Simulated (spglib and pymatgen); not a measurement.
Simulated powder pattern, Cu Kα1, λ = 1.54056 Å (kinematic, ideal powder, no thermal factors, no anomalous dispersion; the 14 strongest lines at most, above 1 %, up to 2θ = 90°):

```
2θ (°)  I/Imax (%)
------  ----------
25.33          8.0
31.88           22
32.23          100
32.48           24
39.98          7.2
46.15           24
46.30           15
52.97          8.5
57.03           13
57.31          9.7
57.69           11
57.79           22
67.44           13
76.84          8.4
```

**Question.** Which structure gives this pattern?
(A) Pr2Se2O, P2₁/c (No. 14), a = 8.9198 Å, b = 7.3878 Å, c = 7.3959 Å, α = γ = 90.00°, β = 99.82°
(B) Pr2Ga12Ni, P4/nbm, origin choice 1 (No. 125), a = b = 6.0481 Å, c = 15.6817 Å, α = β = γ = 90.00°
(C) PrGaO3, Pnma (No. 62), a = 5.6095 Å, b = 7.8372 Å, c = 5.5086 Å, α = β = γ = 90.00°
(D) Pr3(GaNi)2, Pbcm (No. 57), a = 5.8096 Å, b = 8.3127 Å, c = 12.8257 Å, α = β = γ = 90.00°

**Answer.** C, PrGaO3, Pnma (No. 62), a = 5.6095 Å, b = 7.8372 Å, c = 5.5086 Å, α = β = γ = 90.00°

Other candidates: Pr2Ga12Ni, DFT-relaxed, Materials Project mp-1194385; Pr3(GaNi)2, DFT-relaxed, Materials Project mp-1193804; Pr2Se2O, DFT-relaxed, Materials Project mp-10925.

The structure is the DFT-relaxed one (GGA, GGA+U or r2SCAN) of Materials Project entry mp-4535. By spglib and pymatgen, symprec 0.01 Å.
